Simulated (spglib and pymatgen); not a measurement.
The cell below is in an arbitrary setting: basis, origin, orientation and order of atoms are not standard.

```xyz
22
Lattice="3.9456 10.0582 8.4043 10.0517 11.0832 4.3110 -2.8085 -3.3768 -11.7643" Properties=species:S:1:pos:R:3 pbc="T T T"
Na     6.3768    10.7521    -2.3312
Na     7.6274     8.6184     2.3648
Na     2.8287     7.5169    -1.7048
Na     7.4396    13.5398     3.3169
S      4.8461     5.9635    -3.2185
S      6.2796     9.0753     4.8841
S      7.8098    12.6220     6.0776
S      1.9198     2.6146    -8.5791
S      8.6342    10.3191     0.1583
S      7.7714     8.4047    -3.1523
S      0.8353     2.3522    -4.9208
S     10.9192    16.3119     8.4320
S      2.3965     3.5352     1.0689
S     10.1841    12.4689     3.0086
S      5.0448     9.1648     1.0873
S      1.1276     5.2248    -2.3779
Sn     3.4054     7.9404     2.4821
Sn     1.7407     3.1565    -1.1990
Sn     5.0436     6.7983    -5.4539
Sn     0.3469     1.4344    -7.0740
Zn     0.4663     0.4969    -3.4708
Zn    10.9643    16.3530     6.0656
```

### Question
Reduce this cell to its standard setting and name the space group.

### Answer
Orthorhombic, point group mm2, Pearson symbol oF88; the primitive cell holds 22 atoms. Sites, in one of the equivalent choices of origin:

Space group Fdd2 (No. 43); a = 13.184 Å, b = 23.993 Å, c = 7.422 Å, α = 90.00°, β = 90.00°, γ = 90.00°

```json
[
 {"atom": "Na", "site": "16b", "symmetry": "1", "x": "0.0805", "y": "0.2026", "z": "0.4273"},
 {"atom": "Zn", "site": "8a", "symmetry": "..2", "x": "0.0000", "y": "0.0000", "z": "0.6661"},
 {"atom": "Sn", "site": "16b", "symmetry": "1", "x": "0.1264", "y": "0.3614", "z": "0.1880"},
 {"atom": "S", "site": "16b", "symmetry": "1", "x": "0.2123", "y": "0.1716", "z": "0.7345"},
 {"atom": "S", "site": "16b", "symmetry": "1", "x": "0.1955", "y": "0.1142", "z": "0.2461"},
 {"atom": "S", "site": "16b", "symmetry": "1", "x": "0.1045", "y": "0.2664", "z": "0.0992"}
]
```

Coordinates from mp-1190487 of the Materials Project (computed, not measured). (spglib and pymatgen; tolerance 0.01 Å.)
